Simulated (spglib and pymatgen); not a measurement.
```cif
data_Al4S4Se4Zn2
_chemical_formula_sum 'Al4 Zn2 Se4 S4'
_space_group_name_H-M_alt 'C2'
_space_group_IT_number 5
_space_group_name_Hall 'C 2y'
_cell_length_a 7.68790
_cell_length_b 10.68138
_cell_length_c 5.49223
_cell_angle_alpha 90.000
_cell_angle_beta 134.082
_cell_angle_gamma 90.000
loop_
_atom_site_label
_atom_site_type_symbol
_atom_site_symmetry_multiplicity
_atom_site_Wyckoff_symbol
_atom_site_fract_x
_atom_site_fract_y
_atom_site_fract_z
_atom_site_occupancy
Al1 Al 2 a 0.00000 0.50491 0.00000 1
Al2 Al 2 b 0.50000 0.24458 0.50000 1
Zn1 Zn 2 a 0.00000 0.00418 0.00000 1
Se1 Se 4 c 0.23186 0.36839 0.48817 1
S1 S 4 c 0.26371 0.12978 0.01217 1
```

Question: Decompose the zone-centre vibrations into irreducible representations and say which are IR or Raman active.

Answer: Point group 2, 7 atoms in the primitive cell, 21 modes. Γ = 9A + 12B. Acoustic: A + 2B. IR active: 8A + 10B. Raman active: 8A + 10B. Silent: none. (Labels as in phonopy's character tables, standard setting.)

The structure is the DFT-relaxed one (GGA, GGA+U or r2SCAN) of Materials Project entry mp-1228479. Analysis: spglib and pymatgen, 0.01 Å.
